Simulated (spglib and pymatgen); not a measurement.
**Zn3P6N12Cl in R3m**

Space group R3m, hexagonal axes (No. 160); a = b = 11.705 Å, c = 7.209 Å, α = β = 90.00°, γ = 120.00°

```
atom  site  symmetry       x       y       z
----  ----  --------  ------  ------  ------
Zn      9b        .m  0.2376  0.1188  0.1198
P      18c         1  0.0865  0.4185  0.1661
N       9b        .m  0.1841  0.0921  0.5332
N       9b        .m  0.0334  0.5167  0.2421
N      18c         1  0.2781  0.0016  0.2754
Cl      3a        3m  0.0000  0.0000  0.0257
```

How many optical modes are there at Γ, of which symmetry, and which show in IR and Raman spectra?

Point group 3m, 22 atoms in the primitive cell, 66 modes. Γ = 13A1 + 9A2 + 22E. Acoustic: A1 + E. IR active: 12A1 + 21E. Raman active: 12A1 + 21E. Silent: 9A2. (Labels as in phonopy's character tables, standard setting.)

Coordinates from mp-1215763 of the Materials Project (computed, not measured). (spglib and pymatgen; tolerance 0.01 Å.)
